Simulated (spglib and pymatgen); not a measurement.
## AsRu: a form to analyse

AsRu: orthorhombic, a = 5.7315 Å, b = 3.3428 Å, c = 6.3687 Å, α = 90.00°, β = 90.00°, γ = 90.00°.

Task: Give the spacings of the planes (-1 1 3) and (231) and the angle between them.

Result: d(-1 1 3) = 1.710 Å, d(231) = 1.025 Å, angle between normals 60.4°; both lie in the zone [-8 7 -5].

Task: Give the spacings of the planes (320) and (102) and the angle between them.

Result: d(320) = 1.258 Å, d(102) = 2.784 Å, angle between normals 71.4°; both lie in the zone [2 -3 -1].

Task: Give the spacings of the planes (3 0 -1) and (110) and the angle between them.

Result: d(3 0 -1) = 1.830 Å, d(110) = 2.888 Å, angle between normals 61.1°; both lie in the zone [1 -1 3].

Structure: Materials Project mp-15650, relaxed with DFT. (spglib and pymatgen; tolerance 0.01 Å.)
